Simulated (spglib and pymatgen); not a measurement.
An unreduced description of a crystal follows.

```xyz
20
Lattice="0.1160 -0.7254 9.9310 -1.0288 -7.3022 4.4713 7.1306 -2.1662 14.7365" Properties=species:S:1:pos:R:3 pbc="T T T"
Bi     1.3708    -4.7896    14.3701
Bi     3.3382    -7.3851    12.5435
Bi     0.8564    -8.4407    16.6058
Bi     4.7150    -6.9176    19.1683
Bi     5.1714    -2.9038    11.9672
Bi     2.5942    -3.3622     7.8534
Bi    -0.1691    -6.6648    10.1408
Bi     6.1595    -4.4452    15.2217
Cu     2.0571    -6.7090    18.4076
Cu    -0.4883    -4.9839    12.3225
Cu     5.2927    -9.1643    20.6868
Cu     0.7164    -2.0630     6.2809
Cu     4.0100    -4.8809    13.5256
Cu     3.5044    -1.8718    10.0068
Nd     2.2418    -4.4301    11.0829
Nd    -0.0117    -7.8117    13.3585
Nd     3.7673    -6.7972    15.8848
Nd     6.0788    -3.7783    18.5747
Nd     3.5624    -2.2346    14.9723
Nd    -0.5462    -4.6212     7.3570
```

### Question
What is the symmetry of this crystal? Give space group, standard cell and sites.

### Answer
Cubic, point group -43m, Pearson symbol cI40; the primitive cell holds 20 atoms. Sites, in one of the equivalent choices of origin:

Space group I-43d (No. 220); a = 9.9581 Å, b = 9.9581 Å, c = 9.9581 Å, α = 90.00°, β = 90.00°, γ = 90.00°

| atom | site | symmetry | x | y | z |
|---|---|---|---|---|---|
| Nd | 12b | -4.. | 0.1250 | 0.5000 | 0.2500 |
| Cu | 12a | -4.. | 0.0000 | 0.2500 | 0.3750 |
| Bi | 16c | .3. | 0.1692 | 0.1692 | 0.1692 |

Coordinates from mp-1210067 of the Materials Project (computed, not measured). Analysis: spglib and pymatgen, 0.01 Å.
